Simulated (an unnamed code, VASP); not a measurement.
**GaHCl2 (C2/c (measured, COD) GaHCl2, displaced supercell): VASP beside the unnamed code**

One calculation is typed for both programs; each brings its own data sets. How far apart do they land? Of the first pair: The structure shown is the start of the unnamed-code relaxation below; VASP solves that cell, so the two are compared at the walk's first step.

Program: the unnamed code. Level of theory: plane waves, with VASP 6.6.1 beside it; PBE. Results are calculated unless marked as measured.

## (1) The starting structure

The cell holds 128 atoms: 32 Ga, 32 H and 64 Cl. Its edges and angles: a = 12.404 Å, b = 11.931 Å, c = 19.796 Å, α = 90.0°, β = 93.5°, γ = 90.0°. It derives from GaHCl2 (C2/c (measured, COD)), repeated 2×1×2. As first built, before any earlier steps moved the atoms or strained the cell (in the runner's words): C2/c (measured, COD) GaHCl2 (cell 6.202, 11.93, 9.898, 90, 93.52, 90), 2 x 1 x 2 conventional cells; every coordinate displaced by a Gaussian of 0.05 A.

## (2) the unnamed code: relaxation, PBE

The unnamed code runs on its default PAW (the set named soft_2) files.

The two programs are compared at the cell with which this relaxation starts, whose forces are those of its first step.

The input, input.yaml:

```yaml
crystal:
  lattice:
    - [12.4044, 0.0, 0.0]
    - [0.0, 11.9315, 0.0]
    - [-1.2147, 0.0, 19.7583]
  atoms:
    - { symbol: Ga, position: [0.09963, 0.12606, 0.03952] }
    - { symbol: Ga, position: [0.40356, 0.1355, 0.21117] }
    - { symbol: Ga, position: [0.34385, 0.62881, 0.03781] }
    - { symbol: Ga, position: [0.15102, 0.63264, 0.20778] }
    - { symbol: Ga, position: [0.39414, 0.86559, 0.4614] }
    - { symbol: Ga, position: [0.10275, 0.86972, 0.28972] }
    - { symbol: Ga, position: [0.15462, 0.36974, 0.46288] }
    - { symbol: Ga, position: [0.35402, 0.37318, 0.29476] }
    - { symbol: H, position: [0.17939, 0.0563, 0.06823] }
    - { symbol: H, position: [0.32136, 0.05552, 0.18496] }
    - { symbol: H, position: [0.43026, 0.56642, 0.07176] }
    - { symbol: H, position: [0.0653, 0.55944, 0.1838] }
    - { symbol: H, position: [0.31844, 0.93479, 0.43203] }
    - { symbol: H, position: [0.18431, 0.93878, 0.31678] }
    - { symbol: H, position: [0.07059, 0.43974, 0.43694] }
    - { symbol: H, position: [0.42681, 0.43629, 0.31692] }
    - { symbol: Cl, position: [0.43278, 0.11136, 0.04286] }
    - { symbol: Cl, position: [0.07627, 0.10864, 0.21022] }
    - { symbol: Cl, position: [0.17356, 0.6111, 0.03451] }
    - { symbol: Cl, position: [0.32639, 0.61327, 0.21337] }
    - { symbol: Cl, position: [0.06943, 0.88796, 0.45991] }
    - { symbol: Cl, position: [0.42754, 0.89206, 0.29704] }
    - { symbol: Cl, position: [0.31866, 0.3924, 0.45601] }
    - { symbol: Cl, position: [0.17302, 0.38727, 0.29087] }
    - { symbol: Cl, position: [0.13414, 0.18678, 0.42892] }
    - { symbol: Cl, position: [0.37003, 0.17697, 0.31975] }
    - { symbol: Cl, position: [0.37518, 0.68624, 0.4327] }
    - { symbol: Cl, position: [0.12511, 0.68244, 0.32276] }
    - { symbol: Cl, position: [0.37359, 0.81884, 0.06976] }
    - { symbol: Cl, position: [0.12114, 0.81856, 0.183] }
[... 92 atom lines left out ...]
    - { symbol: Cl, position: [0.87832, 0.67678, 0.92706] }
    - { symbol: Cl, position: [0.6234, 0.68027, 0.82065] }
    - { symbol: Cl, position: [0.87779, 0.82515, 0.57011] }
    - { symbol: Cl, position: [0.63084, 0.81909, 0.67877] }
    - { symbol: Cl, position: [0.62485, 0.32113, 0.57434] }
    - { symbol: Cl, position: [0.88023, 0.31362, 0.67892] }
kpoints:
  mp_grid: { grid: [1, 1, 1] }
hamiltonian:
  xc: pbe
scf:
  occupations: { method: gaussian, width: 0.025 }
output:
  forces: true
relax:
  f_tol: 0.03
  max_steps: 103
  cell: {}
```

Started as:

```
> dft run input.yaml --threads 4 --pin off --max-ram 8192MiB --backend cpu --events-out ev --progress --plain --runs-dir out
```

Numbers of over 12 decimals in the logs are rounded to 6 here.

The program printed:

```text
Engine: dft, aarch64-unknown-linux-gnu
Pseudopotentials: kind: paw
Pseudopotential: Ga, paw, valence charge 13, recommended cutoff 420 eV (normal), Ga.paw
Pseudopotential: H, paw, valence charge 1, recommended cutoff 420 eV (normal), H.paw
Pseudopotential: Cl, paw, valence charge 7, recommended cutoff 420 eV (normal), Cl.paw
Functional definition: PBE
  parameter kappa = 0.804
  parameter beta = 0.066725
  exchange = pbe_x(kappa = kappa, mu = beta*pi^2/3)
  correlation = pbe_c(beta = beta)
Crystal: 128 atoms, lattice volume = 2924.290 Å³
Basis set: ecut = 420 eV, 57083 PW (Γ), exchange–correlation on 180×160×270 points (8 copies of the dense FFT grid, shifted against one another)
Bands: 576, of which v1, the nominal top of the filled ones, is band 448 counted from 1 (447 counted from 0)
Symmetry: 1 space group operations
Space group: P1 (ITA 1), of the structure as read, at distance tolerance 1.4e-4 Å
k-points: 1
Non-local potential: Ga, projectors of the file, l = 0: 2, l = 1: 2, l = 2: 3, l = 3: 1
Non-local potential: H, projectors of the file, l = 0: 2, l = 1: 1
Non-local potential: Cl, projectors of the file, l = 0: 2, l = 1: 2, l = 2: 2
PAW form: soft (Blöchl's): semilocal exchange-correlation on the pseudo side does not see the compensation charge
PAW one-centre angular grid: Ga, 590 points (default); XC on 64 Gauss nodes
PAW one-centre angular grid: H, 110 points (default); XC on 64 Gauss nodes
PAW one-centre angular grid: Cl, 110 points (default); XC on 64 Gauss nodes
Initial density: superposition of atomic densities (neutral atoms: chi_scale 0, normalization atom), corrected by the library's trained network
Initial wavefunctions: pseudopotential atomic-orbital guess
Functional: x = pbe(κ = 0.804, μ = 0.219515), c = pbe(β = 0.066725)
SCF iter   1: F=—  HF=-190734.616184 eV  |F-HF|=—  |Δ(HF+E_count)|=         —  Δρ=1.02e-3  dr2=4.08e-2  ethr=1.77e-3  ⟨swp⟩=6.0  Hψ=2251  notcnv=0  defer=32
preconditioner: auto → Resta (q_TF=auto, 2.240 Å⁻¹)  ε∞=2.9  [insulator: Δε(μ)=4.655 eV  Ē_g=14.767 eV  σ=0.025 eV  W_gap=1.00  n_scr=554 (ndim 8)  ℏωp=20.6 eV  f_vac=0.169  D(μ)=0.00/eV (n_scr^D=0)  ε∞_Penn≈2.9]
SCF iter   2: F=—  HF=-190734.625588 eV  |F-HF|=—  |Δ(HF+E_count)|=   9.40e-3  Δρ=5.64e-4  dr2=1.14e-2  ethr=4.55e-6  ⟨swp⟩=2.0  Hψ=1117  notcnv=0  defer=122
SCF iter   3: F=—  HF=-190734.629699 eV  |F-HF|=—  |Δ(HF+E_count)|=   4.11e-3  Δρ=1.65e-4  dr2=1.31e-3  ethr=1.27e-6  ⟨swp⟩=2.0  Hψ=873  notcnv=0  defer=122
SCF iter   4: F=—  HF=-190734.629707 eV  |F-HF|=—  |Δ(HF+E_count)|=   7.17e-6  Δρ=7.15e-5  dr2=2.12e-4  ethr=1.46e-7  ⟨swp⟩=2.0  Hψ=888  notcnv=0  defer=122
SCF iter   5: F=—  HF=-190734.629762 eV  |F-HF|=—  |Δ(HF+E_count)|=   5.57e-5  Δρ=3.73e-5  dr2=4.45e-5  ethr=2.36e-8  ⟨swp⟩=2.0  Hψ=891  notcnv=0  defer=122
SCF iter   6: F=—  HF=-190734.631481 eV  |F-HF|=—  |Δ(HF+E_count)|=   1.72e-3  Δρ=1.06e-5  dr2=4.27e-6  ethr=4.96e-9  ⟨swp⟩=2.0  Hψ=1013  notcnv=0  defer=122
SCF iter   7: F=—  HF=-190734.631484 eV  |F-HF|=—  |Δ(HF+E_count)|=   3.26e-6  Δρ=2.88e-6  dr2=3.11e-7  ethr=4.77e-10  ⟨swp⟩=2.0  Hψ=878  notcnv=0  defer=122
SCF iter   8: F=-190734.631485 eV  HF=-190734.631485 eV  |F-HF|=6.34e-9  |Δ(HF+E_count)|=   3.95e-7  Δρ=1.07e-6  dr2=3.98e-8  ethr=1.12e-11  ⟨swp⟩=4.0  Hψ=1688  notcnv=0
SCF 1 converged in 8 iterations: F = -190734.631485 eV  dr2 = 3.98e-8
  greatest PAW one-centre occupation: 0.996 electrons in one spin orbital (limit 2), on the Ga atom at site 102 (counted from 0), in its partial waves of l = 2
relax step   1: F+E_penalty+E_count = -190734.63148460 eV  Δ(F+E_penalty+E_count) = +0.000e0 eV  max|allowed force component| = 7.150e0 eV/Å  Δτ_max = 0.0000 Å  P = +5.007 GPa  Ω = 2924.290 Å³  (8 SCF iters, dr2 threshold 1.00e-7 eV, accepted)
Crystal: 128 atoms, lattice volume = 3296.585 Å³
Basis set: ecut = 420 eV, 64475 PW (Γ), exchange–correlation on 180×160×270 points (8 copies of the dense FFT grid, shifted against one another)
Initial density: handed on by an earlier stage of this run
Initial wavefunctions: those handed on with the density
iter 1 solved again at ethr=6.80e-4 eV; its pass at ethr=3.10e-3 eV (dr2=6.09e0 eV) is discarded
SCF iter   1: F=—  HF=-190747.331058 eV  |F-HF|=—  |Δ(HF+E_count)|=         —  Δρ=1.49e-2  dr2=6.19e0  ethr=6.80e-4  ⟨swp⟩=5.0  Hψ=2893  notcnv=0
preconditioner: auto → Resta (q_TF=auto, 2.196 Å⁻¹)  ε∞=2.8  [insulator: Δε(μ)=4.790 eV  Ē_g=14.389 eV  σ=0.025 eV  W_gap=1.00  n_scr=596 (ndim 8)  ℏωp=19.4 eV  f_vac=0.241  D(μ)=0.00/eV (n_scr^D=0)  ε∞_Penn≈2.8]
SCF iter   2: F=—  HF=-190745.469477 eV  |F-HF|=—  |Δ(HF+E_count)|=    1.86e0  Δρ=6.42e-3  dr2=1.11e0  ethr=6.80e-4  ⟨swp⟩=5.0  Hψ=1227  notcnv=0
SCF iter   3: F=—  HF=-190745.168780 eV  |F-HF|=—  |Δ(HF+E_count)|=   3.01e-1  Δρ=1.16e-3  dr2=5.57e-2  ethr=1.24e-4  ⟨swp⟩=8.0  Hψ=1355  notcnv=0  defer=1
[...]
- { symbol: Cl, position: [0.436600, 0.881966, 0.297467] }
    - { symbol: Cl, position: [0.312374, 0.382203, 0.452722] }
    - { symbol: Cl, position: [0.186682, 0.381922, 0.297527] }
    - { symbol: Cl, position: [0.123364, 0.186290, 0.433755] }
    - { symbol: Cl, position: [0.376292, 0.186821, 0.316441] }
    - { symbol: Cl, position: [0.372616, 0.686418, 0.433822] }
    - { symbol: Cl, position: [0.125776, 0.685865, 0.316319] }
    - { symbol: Cl, position: [0.375240, 0.812666, 0.066186] }
    - { symbol: Cl, position: [0.123522, 0.812837, 0.183778] }
    - { symbol: Cl, position: [0.126779, 0.311843, 0.066463] }
    - { symbol: Cl, position: [0.373528, 0.313003, 0.183794] }
    - { symbol: Ga, position: [0.092317, 0.134368, 0.536020] }
    - { symbol: Ga, position: [0.406125, 0.133822, 0.713952] }
    - { symbol: Ga, position: [0.342118, 0.634230, 0.536015] }
    - { symbol: Ga, position: [0.156051, 0.633807, 0.713739] }
    - { symbol: Ga, position: [0.406402, 0.864416, 0.963818] }
    - { symbol: Ga, position: [0.092100, 0.863893, 0.786347] }
    - { symbol: Ga, position: [0.156865, 0.364106, 0.964230] }
    - { symbol: Ga, position: [0.342026, 0.364362, 0.786119] }
    - { symbol: H, position: [0.168725, 0.054977, 0.557222] }
    - { symbol: H, position: [0.329897, 0.054240, 0.692764] }
    - { symbol: H, position: [0.418487, 0.554744, 0.557165] }
    - { symbol: H, position: [0.080007, 0.554205, 0.692340] }
    - { symbol: H, position: [0.330142, 0.943970, 0.942594] }
    - { symbol: H, position: [0.168578, 0.943057, 0.807646] }
    - { symbol: H, position: [0.080357, 0.443568, 0.943236] }
    - { symbol: H, position: [0.418252, 0.443944, 0.807300] }
    - { symbol: Cl, position: [0.436299, 0.116680, 0.547603] }
    - { symbol: Cl, position: [0.062584, 0.117067, 0.702465] }
    - { symbol: Cl, position: [0.186174, 0.617229, 0.547857] }
    - { symbol: Cl, position: [0.312059, 0.616927, 0.702597] }
    - { symbol: Cl, position: [0.062149, 0.881589, 0.952490] }
    - { symbol: Cl, position: [0.436157, 0.881440, 0.797604] }
    - { symbol: Cl, position: [0.312771, 0.381249, 0.952238] }
    - { symbol: Cl, position: [0.186055, 0.381097, 0.797602] }
    - { symbol: Cl, position: [0.123608, 0.185317, 0.933920] }
    - { symbol: Cl, position: [0.375242, 0.185503, 0.816255] }
    - { symbol: Cl, position: [0.373514, 0.685610, 0.933687] }
    - { symbol: Cl, position: [0.124286, 0.684849, 0.816222] }
    - { symbol: Cl, position: [0.375204, 0.813007, 0.566419] }
[...]
- { symbol: Ga, position: [0.592432, 0.133835, 0.036417] }
    - { symbol: Ga, position: [0.906746, 0.134224, 0.214088] }
    - { symbol: Ga, position: [0.842125, 0.633815, 0.036223] }
    - { symbol: Ga, position: [0.656350, 0.634600, 0.213979] }
    - { symbol: Ga, position: [0.906293, 0.864905, 0.463801] }
    - { symbol: Ga, position: [0.592606, 0.864924, 0.286432] }
    - { symbol: Ga, position: [0.656281, 0.364815, 0.463863] }
    - { symbol: Ga, position: [0.842465, 0.364809, 0.286327] }
    - { symbol: H, position: [0.668419, 0.054135, 0.057836] }
    - { symbol: H, position: [0.830303, 0.055048, 0.192758] }
    - { symbol: H, position: [0.918152, 0.554015, 0.057472] }
    - { symbol: H, position: [0.579737, 0.555529, 0.192758] }
    - { symbol: H, position: [0.830214, 0.944513, 0.442403] }
    - { symbol: H, position: [0.668644, 0.944438, 0.307930] }
    - { symbol: H, position: [0.580257, 0.444464, 0.442442] }
    - { symbol: H, position: [0.918335, 0.444542, 0.307809] }
[...]
- { symbol: Ga, position: [0.592242, 0.134267, 0.536147] }
    - { symbol: Ga, position: [0.906625, 0.133812, 0.714141] }
    - { symbol: Ga, position: [0.842196, 0.634446, 0.536112] }
    - { symbol: Ga, position: [0.656310, 0.633644, 0.713913] }
    - { symbol: Ga, position: [0.906192, 0.864370, 0.964189] }
    - { symbol: Ga, position: [0.592106, 0.864241, 0.785976] }
    - { symbol: Ga, position: [0.656472, 0.363910, 0.963920] }
    - { symbol: Ga, position: [0.842610, 0.364635, 0.785937] }
    - { symbol: H, position: [0.668683, 0.054940, 0.557372] }
    - { symbol: H, position: [0.830393, 0.054231, 0.692958] }
    - { symbol: H, position: [0.918638, 0.555153, 0.557372] }
    - { symbol: H, position: [0.580271, 0.553865, 0.692695] }
    - { symbol: H, position: [0.829879, 0.943935, 0.943042] }
    - { symbol: H, position: [0.668451, 0.943717, 0.807118] }
    - { symbol: H, position: [0.580059, 0.443207, 0.942619] }
    - { symbol: H, position: [0.918805, 0.444279, 0.807099] }
[...]
- { symbol: Cl, position: [0.624267, 0.184934, 0.933952] }
    - { symbol: Cl, position: [0.875850, 0.185873, 0.816361] }
    - { symbol: Cl, position: [0.873289, 0.685735, 0.933875] }
    - { symbol: Cl, position: [0.625156, 0.685397, 0.816194] }
    - { symbol: Cl, position: [0.874803, 0.813379, 0.566153] }
    - { symbol: Cl, position: [0.622863, 0.812391, 0.683683] }
    - { symbol: Cl, position: [0.624666, 0.313218, 0.566201] }
    - { symbol: Cl, position: [0.873311, 0.312621, 0.683731] }
```

Run time: 13 min. Hardware: 4 threads of Arm Neoverse V2, shared host; peak memory 5.1 GiB.

In the SCF lines HF is the Harris–Foulkes energy and dr2 the Hartree energy of the density residual, in eV; the loop may stop once dr2 is under the threshold and the program's other checks hold. Hψ counts applications of the Hamiltonian.

[end of part 1 of 2]

[Lines on the potential files, build, host, timing and source positions are cut from VASP's logs without a mark.]

[Logs are printed without paths, hosts, clocks, repeated set-up lines and the standing remarks that a program may print on its own settings, such as how far it seeks lower states.]

[Hosts, paths, dates, database ids (printed as entryN), source tags and the programs' standing remarks are cut or masked in the printed files.]

[VASP runs that did not converge can be left out without a line of their own.]
